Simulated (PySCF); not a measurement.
Gas-phase reaction: CrO₃ + 2 F₂ ⇌ CrO₂F₂ + F₂O

Energies from PySCF, thermal terms from the rigid-rotor harmonic-oscillator model, ideal gas at 1 bar. † marks an energy on the PBE0/def2-TZVP geometry and frequencies; other levels use their own. MP2 freezes the core. All species are closed-shell singlets. MP2 isn't extrapolated to the basis-set limit. Strong static correlation: CrO₃.

```tsv
level	ΔH°(298 K), kJ
BLYP/def2-TZVP†	___
M06-2X/def2-TZVP†	___
MP2/def2-SVP†	___
PBE/def2-SVP	-549
PBE/def2-TZVP†	-549
PBE0/def2-QZVP†	-560
```

Problem. Fill in the missing entries.

Solution. 
- BLYP/def2-TZVP†, ΔH°(298 K), kJ: -534
- M06-2X/def2-TZVP†, ΔH°(298 K), kJ: -552
- MP2/def2-SVP†, ΔH°(298 K), kJ: -546
